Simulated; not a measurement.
**Hf2NCl2 MXene monolayer in a perpendicular field**

Aim: how the Hf2NCl2 MXene monolayer screens a field along its normal, and what the field does to its bands. A positive field points along +c.

Method: plane-wave DFT, PBE-D3(BJ), built-in PAW.

## Step 1: Starting point

The cell holds 5 atoms: 2 Cl, 2 Hf and 1 N. Its edges and angles: a = 3.217 Å, b = 3.217 Å, c = 43.363 Å, α = 90.0°, β = 90.0°, γ = 120.0°. Vacuum lies along c.

## Step 2: Relaxation

The starting cell is a guess, so the in-plane lattice and the atoms are relaxed first, with the slab cut off from its images along the normal.

Input file input.yaml:

```yaml
crystal:
  lattice:
    - [3.2175, 0.0, 0.0]
    - [-1.60875, 2.7864367367, 0.0]
    - [0.0, 0.0, 43.3630311288]
  atoms:
    - { symbol: Cl, position: [0.3333333333, 0.6666666667, 0.4289368044] }
    - { symbol: Hf, position: [0.6666666667, 0.3333333333, 0.4707229927], spin: 1.0 }
    - { symbol: "N", position: [0.0, 0.0, 0.5] }
    - { symbol: Hf, position: [0.3333333333, 0.6666666667, 0.5292770073], spin: 1.0 }
    - { symbol: Cl, position: [0.6666666667, 0.3333333333, 0.5710631956] }
  periodic: [true, true, false]
magnetization:
  spin_polarized: true
kpoints:
  mp_grid: { grid: [12, 12, 1] }
hamiltonian:
  xc: pbe
  dispersion: d3bj
scf:
  occupations: { method: fermi_dirac, width: 0.05 }
  convergence: { dr2_threshold: 1.0e-09 }
relax:
  f_tol: 0.004
  max_steps: 90
  cell: {}
output:
  write_potential: true
  write_density: true
  volumetric_format: npy
```

Launch:

```bash
$ dft run input.yaml --threads 2 --pin off --max-ram 3072MiB --backend cpu --events-out ev --progress --plain --runs-dir out
```

Numbers of over 12 decimals in the logs are rounded to 6 here.

What it wrote:

```text
Warning: relax.cell: scf.convergence.dr2_threshold = 1e-9 eV is looser than the 1.91392266649e-10 eV advised for a relaxation that steers and ends on the stress (1e-10 eV for each atom of the cell: 5, times the square of relax.cell.stress_2d_tol = 0.05 N/m over 16.2 Å (the atoms' height at the walk's start and 5 Å past either face), 3.093e-2 GPa, over a crystal's default 0.05). What an SCF threshold leaves in a stress goes as its square root, and in the free energy as the threshold itself, and one threshold admits the most on a small cell: [figures from the program's tests cut] Set scf.convergence.dr2_threshold to 1.91392266649e-10 eV or tighter. [rest of the remark cut]
Engine: dft, x86_64-unknown-linux-gnu
Pseudopotentials: kind: paw
Pseudopotential: Cl, paw, valence charge 7, recommended cutoff 420 eV (normal), Cl.paw
Pseudopotential: Hf, paw, valence charge 26, recommended cutoff 420 eV (normal), Hf.paw
Pseudopotential: N, paw, valence charge 5, recommended cutoff 420 eV (normal), N.paw
Functional definition: PBE
  parameter kappa = 0.804
  parameter beta = 0.066725
  exchange = pbe_x(kappa = kappa, mu = beta*pi^2/3)
  correlation = pbe_c(beta = beta)
Crystal: 5 atoms, lattice volume = 388.765 Å³
Basis set: ecut = 420 eV, 7717 PW (Γ), exchange–correlation on 48×48×600 points (8 copies of the dense FFT grid, shifted against one another)
Bands: 44, of which v1, the nominal top of the filled ones, is band 36 counted from 1 (35 counted from 0)
Symmetry: 12 space group operations
Space group: P-3m1 (ITA 164), of the structure as read, at distance tolerance 7.3e-5 Å
Magnetic group: BNS 164.85 (UNI 1315), of the structure as read, at distance tolerance 7.3e-5 Å
k-points: 19 of 144
Non-local potential: Cl, projectors of the file, l = 0: 2, l = 1: 2, l = 2: 2
Non-local potential: Hf, projectors of the file, l = 0: 3, l = 1: 2, l = 2: 2, l = 3: 3
Non-local potential: N, projectors of the file, l = 0: 2, l = 1: 2, l = 2: 1
PAW form: soft (Blöchl's): semilocal exchange-correlation on the pseudo side does not see the compensation charge
PAW one-centre angular grid: Cl, 110 points (default); XC on 64 Gauss nodes
PAW one-centre angular grid: Hf, 590 points (default); XC on 64 Gauss nodes
PAW one-centre angular grid: N, 110 points (default); XC on 64 Gauss nodes
Initial density: superposition of atomic densities (neutral atoms: chi_scale 0, normalization atom)
Starting moments: Σ|m| = 2 μB on 2 of 5 sites
Initial wavefunctions: pseudopotential atomic-orbital guess
Functional: x = pbe(κ = 0.804, μ = 0.219515), c = pbe(β = 0.066725)
SCF iter   1: F=—  HF=-33997.219511 eV  |F-HF|=—  |Δ(HF+E_count)|=         —  Δρ=2.23e-2 (↑2.23e-2 ↓2.13e-2)  dr2=1.41e1  dr2_m=1.16e-1  M=0.679 μB ∫|m|=0.780 μB  β_m=0.30  ethr=3.10e-3  ⟨swp⟩=15.8  Hψ=11277  notcnv=0  defer=4
Mixer restart at iter 1: flushing history
preconditioner: auto → LDOS  [metal: Δε(μ)=0.053 eV  Ē_g=17.221 eV  σ=0.050 eV  W_gap=0.26  n_scr=28 (ndim 8)  ℏωp=15.4 eV  f_vac=0.780  D(μ)=2.46/eV (n_scr^D=14)]
spin=Collinear: LDOS preconditioning applied to the charge; magnetization (m = ρ↑ − ρ↓) channel mixes plain (no charge-response kernel on spin).
SCF iter   2: F=—  HF=-33995.994432 eV  |F-HF|=—  |Δ(HF+E_count)|=    1.23e0  Δρ=1.68e-2 (↑1.68e-2 ↓1.63e-2)  dr2=8.17e0  dr2_m=7.81e-2  M=0.490 μB ∫|m|=0.610 μB  β_m=0.65  ethr=3.10e-3  ⟨swp⟩=3.0  Hψ=2718  notcnv=0  defer=72
SCF iter   3: F=—  HF=-33994.566915 eV  |F-HF|=—  |Δ(HF+E_count)|=    1.43e0  Δρ=3.27e-3 (↑2.99e-3 ↓3.27e-3)  dr2=1.01e-1  dr2_m=2.49e-3  M=0.087 μB ∫|m|=0.145 μB  β_m=0.66  ethr=3.10e-3  ⟨swp⟩=4.7  Hψ=4118  notcnv=0  defer=67
SCF iter   4: F=—  HF=-33994.576599 eV  |F-HF|=—  |Δ(HF+E_count)|=         —  Δρ=1.17e-3 (↑1.17e-3 ↓9.24e-4)  dr2=1.48e-2  dr2_m=1.34e-3  M=0.041 μB ∫|m|=0.075 μB  β_m=0.66  ethr=1.42e-4  ⟨swp⟩=4.6  Hψ=4872  notcnv=0  defer=63
SCF iter   5: F=—  HF=-33994.578374 eV  |F-HF|=—  |Δ(HF+E_count)|=   1.77e-3  Δρ=4.97e-4 (↑4.97e-4 ↓4.50e-4)  dr2=2.37e-3  dr2_m=3.28e-4  M=0.021 μB ∫|m|=0.039 μB  β_m=0.66  ethr=2.09e-5  ⟨swp⟩=3.4  Hψ=4363  notcnv=0  defer=62
SCF iter   6: F=—  HF=-33994.578944 eV  |F-HF|=—  |Δ(HF+E_count)|=   5.71e-4  Δρ=2.65e-4 (↑2.52e-4 ↓2.65e-4)  dr2=3.48e-4  dr2_m=1.18e-4  M=0.012 μB ∫|m|=0.022 μB  β_m=0.64  ethr=3.33e-6  ⟨swp⟩=2.9  Hψ=3645  notcnv=0  defer=62
SCF iter   7: F=—  HF=-33994.579162 eV  |F-HF|=—  |Δ(HF+E_count)|=   2.17e-4  Δρ=9.60e-5 (↑6.79e-5 ↓9.60e-5)  dr2=3.05e-5  dr2_m=1.70e-5  M=0.004 μB ∫|m|=0.008 μB  β_m=0.73  ethr=4.90e-7  ⟨swp⟩=3.4  Hψ=4184  notcnv=0  defer=62
SCF iter   8: F=—  HF=-33994.579208 eV  |F-HF|=—  |Δ(HF+E_count)|=   4.68e-5  Δρ=3.79e-5 (↑3.79e-5 ↓2.47e-5)  dr2=7.30e-6  dr2_m=1.99e-6  M=0.002 μB ∫|m|=0.003 μB  β_m=0.72  ethr=4.30e-8  ⟨swp⟩=3.3  Hψ=4188  notcnv=0  defer=62
SCF iter   9: F=—  HF=-33994.579211 eV  |F-HF|=—  |Δ(HF+E_count)|=   2.97e-6  Δρ=1.32e-5 (↑1.32e-5 ↓1.05e-5)  dr2=4.92e-7  dr2_m=3.82e-7  M=0.001 μB ∫|m|=0.001 μB  β_m=0.75  ethr=1.03e-8  ⟨swp⟩=2.9  Hψ=3401  notcnv=0  defer=62
SCF iter  10: F=—  HF=-33994.579212 eV  |F-HF|=—  |Δ(HF+E_count)|=   8.22e-7  Δρ=3.66e-6 (↑3.66e-6 ↓3.65e-6)  dr2=1.06e-7  dr2_m=2.75e-8  M=0.000 μB ∫|m|=0.000 μB  β_m=0.74  ethr=6.93e-10  ⟨swp⟩=3.9  Hψ=4733  notcnv=0  defer=62
SCF iter  11: F=—  HF=-33994.579212 eV  |F-HF|=—  |Δ(HF+E_count)|=   1.66e-7  Δρ=1.46e-6 (↑9.00e-7 ↓1.46e-6)  dr2=8.83e-9  dr2_m=2.74e-9  M=0.000 μB ∫|m|=0.000 μB  β_m=0.79  ethr=1.50e-10  ⟨swp⟩=3.2  Hψ=3700  notcnv=0  defer=62
SCF iter  12: F=—  HF=-33994.579212 eV  |F-HF|=—  |Δ(HF+E_count)|=   3.67e-8  Δρ=5.56e-7 (↑5.56e-7 ↓3.47e-7)  dr2=2.67e-9  dr2_m=1.51e-10  M=0.000 μB ∫|m|=0.000 μB  β_m=0.68  ethr=1.24e-11  ⟨swp⟩=3.7  Hψ=4236  notcnv=0  defer=62
SCF iter  13: F=-33994.579212 eV  HF=-33994.579212 eV  |F-HF|=5.03e-9  |Δ(HF+E_count)|=   1.59e-9  Δρ=9.55e-8 (↑8.55e-8 ↓9.55e-8)  dr2=3.66e-11  dr2_m=9.38e-12  M=0.000 μB ∫|m|=0.000 μB  ethr=1.41e-12  ⟨swp⟩=9.8  Hψ=15345  notcnv=0
WARN: the starting moments were not kept: the SCF closed with an absolute magnetisation of 6.4e-6 μB, where they sum to 2 μB in size (2 sites). That is at most 0.1 of that sum. Measured as dr2_m measures the in/out step, that magnetisation stands 3.9e-12 eV from none, at or under the dr2_threshold of 1.0e-9 eV: it is no larger than a step whose dr2_m would equal this threshold. The system may hold no moment; this SCF [...]
SCF 1 converged in 13 iterations: F = -33994.579212 eV  dr2 = 3.66e-11
[...]
relax step   8: F+E_penalty+E_count = -33994.83036002 eV  Δ(F+E_penalty+E_count) = +1.670e-5 eV  max|allowed force component| = 6.998e-4 eV/Å  Δτ_max = 0.0024 Å  P = +0.012 N/m  Ω = 427.629 Å³  energy of the carried Pulay correction = -1.382e-4 eV  fix = [c, alpha, beta]  reactions: c +0.000 N/m  (8 SCF iters, accepted)
iter 1 solved again at ethr=1.76e-7 eV; its pass at ethr=3.10e-3 eV (dr2=1.25e-4 eV) is discarded
SCF iter   1: F=—  HF=-33994.830717 eV  |F-HF|=—  |Δ(HF+E_count)|=         —  Δρ=2.03e-6 (↑1.97e-6 ↓2.03e-6)  dr2=9.86e-9  dr2_m=7.85e-11  M=-0.000 μB ∫|m|=0.000 μB  β_m=0.65  ethr=1.76e-7  ⟨swp⟩=7.3  Hψ=19892  notcnv=0
eigensolver tolerance schedule: the retry pair's looser diagonalisation over-reported the residual by 12639.03 of it (diagonalisation noise at 2.52 of the residual, at the tolerance the schedule requests for it); recorded, not acted on — ethr = c·dr2/N_el stays at c = 1.0e-1
preconditioner: auto → Resta (q_TF=auto, 2.023 Å⁻¹)  ε∞=1.7  [insulator: Δε(μ)=0.188 eV  Ē_g=17.232 eV  σ=0.050 eV  W_gap=0.52  n_scr=26 (ndim 8)  ℏωp=14.7 eV  f_vac=0.793  D(μ)=2.04/eV (n_scr^D=12)  ε∞_Penn≈1.7  vacuum switching on, ρ_ref=2.2e-2 e/Å³]
spin=Collinear: Resta preconditioning applied to the charge; magnetization (m = ρ↑ − ρ↓) channel mixes plain (no charge-response kernel on spin).
SCF iter   2: F=—  HF=-33994.830517 eV  |F-HF|=—  |Δ(HF+E_count)|=   2.00e-4  Δρ=1.08e-6 (↑1.08e-6 ↓9.99e-7)  dr2=1.46e-8  dr2_m=3.20e-11  M=-0.000 μB ∫|m|=0.000 μB  β_m=0.37  ethr=1.39e-11  ⟨swp⟩=6.7  Hψ=7852  notcnv=0
SCF iter   3: F=—  HF=-33994.830516 eV  |F-HF|=—  |Δ(HF+E_count)|=   6.25e-7  Δρ=7.44e-7 (↑7.44e-7 ↓7.40e-7)  dr2=1.51e-9  dr2_m=2.93e-11  M=-0.000 μB ∫|m|=0.000 μB  β_m=0.57  ethr=1.39e-11  ⟨swp⟩=3.4  Hψ=3494  notcnv=0
SCF iter   4: F=—  HF=-33994.830523 eV  |F-HF|=—  |Δ(HF+E_count)|=   6.14e-6  Δρ=1.96e-7 (↑1.96e-7 ↓1.92e-7)  dr2=1.26e-9  dr2_m=6.72e-12  M=-0.000 μB ∫|m|=0.000 μB  β_m=0.50  ethr=2.13e-12  ⟨swp⟩=4.1  Hψ=4104  notcnv=0
iter 5 met the thresholds in force, and the SCF goes on: an eigenvalue changes by 0.63 meV, over its tolerance of 0.05 meV (output.eigenvalues, Limitations)
SCF iter   5: F=-33994.830523 eV  HF=-33994.830523 eV  |F-HF|=2.21e-7  |Δ(HF+E_count)|=   5.51e-7  Δρ=9.85e-8 (↑7.28e-8 ↓9.85e-8)  dr2=6.02e-11  dr2_m=3.78e-12  M=-0.000 μB ∫|m|=0.000 μB  β_m=0.51  ethr=1.41e-12  ⟨swp⟩=16.2  Hψ=15495  notcnv=0
iter 6 met the thresholds in force, and the SCF goes on: an eigenvalue changes by 0.73 meV, over its tolerance of 0.05 meV (output.eigenvalues, Limitations)
SCF iter   6: F=-33994.830523 eV  HF=-33994.830523 eV  |F-HF|=9.88e-8  |Δ(HF+E_count)|=   1.22e-7  Δρ=4.65e-8 (↑4.65e-8 ↓4.32e-8)  dr2=1.03e-11  dr2_m=2.01e-12  M=-0.000 μB ∫|m|=0.000 μB  β_m=1.00  ethr=1.00e-12  ⟨swp⟩=8.3  Hψ=10474  notcnv=0
Mixer restart at iter 6: flushing history
SCF iter   7: F=-33994.830523 eV  HF=-33994.830523 eV  |F-HF|=5.24e-10  |Δ(HF+E_count)|=   9.90e-8  Δρ=3.87e-8 (↑2.94e-8 ↓3.87e-8)  dr2=7.44e-11  dr2_m=3.67e-13  M=-0.000 μB ∫|m|=0.000 μB  ethr=1.00e-12  ⟨swp⟩=9.4  Hψ=11192  notcnv=0
the starting moments were not kept: the SCF closed with an absolute magnetisation of 1.9e-6 μB, where they sum to 2 μB in size (2 sites). That is at most 0.1 of that sum. Measured as dr2_m measures the in/out step, that magnetisation stands 3.0e-13 eV from none, at or under the dr2_threshold of 1.0e-9 eV: it is no larger than a step whose dr2_m would equal this threshold.
SCF 9 converged in 7 iterations: F = -33994.830523 eV  dr2 = 7.44e-11
relax step   9: F+E_penalty+E_count = -33994.83052334 eV  Δ(F+E_penalty+E_count) = -1.633e-4 eV  max|allowed force component| = 7.696e-4 eV/Å  Δτ_max = 0.0000 Å  P = +0.012 N/m  Ω = 427.629 Å³  fix = [c, alpha, beta]  reactions: c +0.000 N/m  stress off target by 1.24e-2 N/m on what of the cell is left free  SCF on the basis re-selected at this cell (its energy is not comparable with the rows above)  (7 SCF iters)
basis re-selected at this cell: Δ(F+E_penalty+E_count) = -1.633e-4 eV, ΔP = +0.000 N/m vs the last step (what re-selecting the basis moved, of the pressure what is left beyond the Pulay correction that the steps carried, after the strain that the cell walked since its last selection, with what the two solves' SCF thresholds leave and, on support functions, any second-order correction that the steps lacked; it is no m [...]
SCF converged after 7 iterations
an eigenvalue changed by more than its tolerance at an iteration that met the thresholds in force, so the SCF went on 2 times, its first undamped step at iteration 6: the last check found none over its tolerance
Magnetization: -0.0000 μB (35.5000 up, 35.5000 down)
Absolute magnetization: 0.0000 μB (∫|ρ↑−ρ↓|, with the PAW one-centre terms)
Spin contamination: 0.0000 ħ² per cell (⟨S²⟩ above its minimum at these occupations)
Per-site moments (μB) at R_I (Å): [(-2.924568399537648e-8, 1.085724), (-2.683455825422001e-7, 0.925033), (2.3705629758473384e-7, 0.925033), (-2.683455826139529e-7, 0.925033), (-2.9245684030083478e-8, 1.085724)]
Free energy (F): -33994.830523 eV
Harris-Foulkes:  -33994.830523 eV  (|F-HF|=5.24e-10)
Internal energy: -33994.815200 eV  (E = F + TS)
E sigma→0 (E₀):  -33994.822862 eV
Entropy (-TS):   -0.015323 eV (-3.065 meV/atom)
Fermi energy:    -3.424078 eV
--- Per-component energies (eV) ---
  E_band       = -1454.476726
  E_kinetic    = 1306.419695
  E_local      = -424915.324957  (includes V_loc(G=0)·N_el)
  E_nonlocal   = -2386.402359
  E_hartree    = 211279.860148
  E_xc         = -876.552373
  E_vxc        = -856.342062  (∫ρ·V_xc dr)
  E_paw        = -15299.429451  (= ΣΔE_a)
  E_vpaw       = 2837.455369  (= ΣTr[D̂ρ^β])
  E_aug_tail   = 0.000272  (compensation charges beyond the density's cutoff)
  E_ewald      = 196897.937725
  E_disp       = -1.323900  (pairwise vdW)
  E_smearing   = -0.015323  (= −TS)
  E_closure    = 0.000000  (closes the sum)
  Σ components = -33994.830523   (vs F -33994.830523, Δ=0.00e0)
--- Forces (eV/Å), atoms counted from 1 ---
  atom   1  Cl    -0.00000000     0.00000000    -0.00009761
  atom   2  Hf     0.00000000    -0.00000000     0.00076964
  atom   3  N      0.00000000     0.00000000     0.00000000
  atom   4  Hf     0.00000000     0.00000000    -0.00076964
  atom   5  Cl    -0.00000000    -0.00000000     0.00009761
  max |Σ_I F_I| component: 1.97e-17 eV/Å
--- 2D stress c σ (N/m, compression-positive) ---
        0.012404       0.000000       0.000000
        0.000000       0.012404       0.000000
        0.000000       0.000000       0.000000
  P = ½ c Tr σ = 0.0124 N/m
--- Band table (eV; the first three rows and the last of 38) ---
  k-point 0 ↑: bands = [... 32 lower, -7.6672, -7.6672, -4.1035, -4.1035, -2.8731, -2.6163, -2.4922, -1.1660, ... 4 higher]
  k-point 1 ↑: bands = [... 32 lower, -8.0373, -7.7691, -4.3889, -3.9440, -2.8731, -2.3495, -2.2470, -1.2833, ... 4 higher]
  k-point 2 ↑: bands = [... 32 lower, -8.3879, -7.9929, -4.9506, -3.5098, -2.9378, -2.1433, -1.7330, -1.0698, ... 4 higher]
  k-point 18 ↓: bands = [... 32 lower, -9.3543, -8.8096, -3.6208, -3.6208, -3.4405, -0.9849, -0.2030, -0.2030, ... 4 higher]
  the weakly bound empty levels are not read free of the cell's end (no_gap_told)
--- Relaxed structure (7 steps of the walk, 7 accepted, 2 SCFs on fresh bases) ---
  F+E_penalty+E_count = -33994.83052334 eV   max|allowed force component| = 7.696e-4 eV/Å   (the final SCF, on the basis selected at the relaxed cell)
  cell:  # Å, volume = 427.6286 Å³
    - [3.374491, 0.0, 0.0]
    - [-1.687245, 2.922395, 0.0]
    - [0.0, 0.0, 43.3630311288]
  atoms:
    - { symbol: Cl, position: [0.333333, 0.666667, 0.433580] }
    - { symbol: Hf, position: [0.666667, 0.333333, 0.474392] }
    - { symbol: N, position: [0, 0, 0.5] }
    - { symbol: Hf, position: [0.333333, 0.666667, 0.525608] }
    - { symbol: Cl, position: [0.666667, 0.333333, 0.566420] }
```

Elapsed: 11 min, on 2 threads of Intel Xeon at 2.50GHz (Skylake/Cascade Lake), shared host; peak memory 1.1 GiB.

Step by step:

```csv
step,energy less that of the first step (eV),largest force component (eV/Å),volume (Å³)
1,0.0000,1.3190,388.77
2,-0.2003,1.0319,421.47
3,-0.2333,0.2014,422.18
4,-0.2375,0.0642,427.71
5,-0.2383,0.0044,426.76
6,-0.2383,0.0003,426.85
7*,-0.2512,0.0050,426.85
8,-0.2511,0.0007,427.63
9*,-0.2513,0.0008,427.63
```

Relaxation steps marked * repeat the geometry before them on a plane-wave basis chosen anew for their cell, so energy and pressure can jump there.

Forces are held to the 12 operations that the run works with; a distortion that breaks them can't arise in this run.

```csv
cell as run,before,after,change
a (Å),3.217,3.374,+4.9 %
b (Å),3.217,3.374,+4.9 %
```

The atoms that moved most (Å, along periodic axes as changes of fractional coordinates times the final cell, across vacuum about the mean position):

```
atom     dx     dy      dz  length
 Cl5  0.000  0.000  -0.201   0.201
 Cl1  0.000  0.000   0.201   0.201
 Hf2  0.000  0.000   0.159   0.159
 Hf4  0.000  0.000  -0.159   0.159
```

Final coordinates:

```xyz
5
Lattice="3.3745 0.0000 0.0000 -1.6872 2.9224 0.0000 0.0000 0.0000 43.3630" Properties=species:S:1:pos:R:3
Cl    0.0000    1.9483   18.8013
Hf    1.6872    0.9741   20.5711
N     0.0000    0.0000   21.6815
Hf    0.0000    1.9483   22.7920
Cl    1.6872    0.9741   24.5617
```

This step gave:

```yaml
energy_at_zero_smearing: -33994.8229 eV
```

The lattice constant a goes from 3.217 to 3.374 Å.

(Continued in part 2 of 2.)

[Logs are printed without paths, hosts, clocks, repeated set-up lines and the standing remarks that a program may print on its own settings, such as how far it seeks lower states.]

[Hosts, paths, dates, database ids (printed as entryN), source tags and the programs' standing remarks are cut or masked in the printed files.]

[Maps of the electrostatic potential energy from the program leave out the sawtooth potential of an applied field or a dipole correction, so their vacuum need not be flat; planar profiles and work functions include it.]
